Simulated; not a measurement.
The gradient vanishes at this geometry of [C4H5Si]+.

```xyz
10

C      0.5168    -0.9561    -0.6403
C     -0.6660    -1.3825    -0.2844
C     -1.1912     0.0159    -0.1996
C     -0.3589     1.0047     0.2763
Si     1.4205     0.3926     0.3863
H     -1.2104    -2.3232    -0.2165
H     -2.1424     0.2198    -0.7070
H     -0.6503     2.0512     0.1402
H      2.3600     1.2542    -0.3653
H      1.9214    -0.2762     1.6106
```
Charge +1, spin multiplicity 1.

Q: Is this stationary point a minimum or a saddle point for PBE/def2-TZVP, restricted? Give the evidence from the Hessian.

A: Minimum. Vibrational wavenumbers (cm⁻¹): 204, 318, 360, 472, 550, 576 (the lowest ones). Another start of this set ends 3.45 kcal/mol lower at this level (bonds 3 C–C, 4 C–H, 2 C–Si, 1 H–Si; C1).
